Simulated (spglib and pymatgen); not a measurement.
Cu(AsO2)2 structure problem

A powder of Cu(AsO$_{2}$)$_{2}$ is tetragonal.

Simulated powder pattern, Cu Kα, λ = 1.54184 Å (kinematic, ideal powder, no thermal factors, no anomalous dispersion; the 18 strongest lines at most, above 1 %, up to 2θ = 90°):

```csv
2θ (°),I/Imax (%)
14.09,62
19.98,15
22.36,13
27.45,100
28.40,51
31.83,35
34.87,14
37.78,37
39.16,19
43.78,13
45.02,36
52.42,12
53.94,15
54.56,26
60.75,11
62.65,18
65.92,11
75.59,9.0
```

### Question
Index the lines and give the lattice centring and cell parameters.

### Answer
Centring P, a = b = 8.889 Å, c = 5.641 Å, α = β = γ = 90.00°. Lines: 14.09° (110), 19.98° (200), 22.36° (210), 27.45° (211), 28.40° (220), 31.83° (310), 34.87° (112), 37.78° (202), 39.16° (212), 43.78° (401), 45.02° (411), 52.42° (402), 53.94° (213), 54.56° (332), 60.75° (530), 62.65° (512), 65.92° (413), 75.59° (622). The structure behind the pattern has space group P4₂/mbc (No. 135); the lines alone need not fix it.

Coordinates from mp-22271 of the Materials Project (computed, not measured). Worked out with spglib and pymatgen to 0.01 Å.
